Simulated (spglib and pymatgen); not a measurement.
Nd$_{2}$Ir$_{2}$O$_{7}$: one structure

A powder of Nd2Ir2O7 is cubic.

Simulated powder pattern, Cu Kα1, λ = 1.54056 Å (kinematic, ideal powder, no thermal factors, no anomalous dispersion; the 18 strongest lines at most, above 1 %, up to 2θ = 90°):

```csv
2θ (°),I/Imax (%)
14.73,3.3
28.41,3.1
29.70,100
34.43,37
49.49,45
58.79,44
61.68,11
69.27,1.0
72.59,6.9
80.34,18
82.88,16
```

Task: What lattice and cell parameters give these lines?

Result: With 1/d² = (h² + k² + l²)/a², the values of sin²θ stand in the ratios 3 : 11 : 12 : 16 : 32 : 44 : 48 : 59 : 64 : 76 : 80. Centring F, a = b = c = 10.410 Å, α = β = γ = 90.00°. Lines: 14.73° (111), 28.41° (311), 29.70° (222), 34.43° (400), 49.49° (440), 58.79° (622), 61.68° (444), 69.27° (731)+(553), 72.59° (800), 80.34° (662), 82.88° (840). The structure behind the pattern has space group Fd-3m, origin choice 1 (No. 227); the lines alone need not fix it.

The structure is the DFT-relaxed one (GGA, GGA+U or r2SCAN) of Materials Project entry mp-1190299. (spglib and pymatgen; tolerance 0.01 Å.)
